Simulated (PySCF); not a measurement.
Gas-phase reaction: SF + FO = SO + F₂

Method: PySCF energies (xtb for GFN2) plus ideal-gas RRHO corrections (1 bar). Table values come from the NASA 1993 polynomials. † marks an energy on the PBE0/def2-TZVP geometry and frequencies; other levels use their own. CCSD(T) freezes the core. Open shells (unrestricted): SF (multiplicity 2, electronic degeneracy 4), FO (multiplicity 2, electronic degeneracy 4), SO (multiplicity 3); the rest are closed-shell singlets. GFN2 has no spin-polarisation term. Spin-orbit splitting is ignored; it lowers the true energy and changes the entropy of SF, FO. B3LYP is the form with VWN-RPA correlation. CCSD(T) isn't extrapolated to the basis-set limit; its ΔH°(298 K) is -94.4 kJ in def2-SVP and -108.7 kJ in def2-TZVPP. The harmonic model lacks anharmonicity and excited electronic states, which grow with temperature; levels with a mode under 35 cm⁻¹ are left out. The table's entry may be an old estimate for SF, FO, SO (not checked at source).

log10 K (1 bar standard state):

```tsv
T (K)	table	B3LYP/def2-TZVP†	BLYP/def2-TZVP†	CCSD(T)/def2-SVP†	CCSD(T)/def2-TZVPP†	GFN2-xTB
500	11.3	8.6	9.7	8.8	10.3	16.1
1000	5.1	3.7	4.3	3.8	4.6	7.5
1200	4.1	2.9	3.4	3.0	3.6	6.1
1400	3.3	2.3	2.7	2.4	2.9	5.1
2500	1.4	0.8	1.0	0.8	1.1	2.4
```
Ten kJ in ΔG° is worth 1.04 decades in K at 500 K and 0.21 at 2500 K.
